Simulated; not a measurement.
An input for the program (BaTiO3 (R3m)):

```yaml
crystal:
  lattice:
    - [2.8273666084, 1.6323808724, 2.3183934932]
    - [-2.8273666084, 1.6323808724, 2.3183934932]
    - [0.0, -3.2647617449, 2.3183934932]
  atoms:
    - { symbol: Ba, position: [0.0, 0.0, 0.0] }
    - { symbol: Ti, position: [0.4845, 0.4845, 0.4845] }
    - { symbol: O, position: [0.5086, 0.5086, 0.0175] }
    - { symbol: O, position: [0.0175, 0.5086, 0.5086] }
    - { symbol: O, position: [0.5086, 0.0175, 0.5086] }
kpoints:
  mp_grid: { grid: [4, 4, 4] }
hamiltonian:
  xc: lda
  pseudopotentials: { kind: paw, paw: { folder: soft_1 }, xc_functional: pbe }
scf:
  occupations: { method: fixed }
gw:
  n_empty_bands: 104
  ecut_chi: 150
  qp_bands: [v1, c1]
  qp_kpoints: []
  bse:
    transition_bands: [v9, c5]
    qp_source: scissors
    spin: singlet
    broadening: 0.15
    e_max: 13
    de: 0.1
    n_excitons: 12
    scissors: 1.703
```

```sh
dft run input.yaml --threads 3 --pin off --max-ram 92160MiB --backend cuda --events-out ev --progress --plain --runs-dir out --devices 1 --max-vram 13GiB
```

Q: How long will it take on 1 × NVIDIA H100 80GB HBM3 (shared by 6 runs) with 3 threads of AMD EPYC 7R13 (Zen 3), shared host, and how much memory?

It took 25 s; on shared hardware allow 12 s to 49 s. Peak host memory was 1.3 GiB. The sizes that set the cost: 1237 plane waves a state, 13 irreducible k points, 124 bands summed, 251 plane waves in the screening, 2880 rows in the electron-hole matrix and 8 SCF cycles.

The kernel grows as the square of the matrix size, and full diagonalisation as its cube.

[Paths, hosts, dates, memory and timing lines, banners, echoed tables and standing remarks are left out of the program output.]

[Logs are printed without paths, hosts, clocks, repeated set-up lines and the standing remarks that a program may print on its own settings, such as how far it seeks lower states.]

[Runs of the session that timed out or met a known fault of the program may be left out.]

[Cells called generated may have been cut or substituted from an entry of the Crystallography Open Database or the Materials Project.]

[Hosts, paths, dates, database ids (printed as entryN), source tags and the programs' standing remarks are cut or masked in the printed files.]
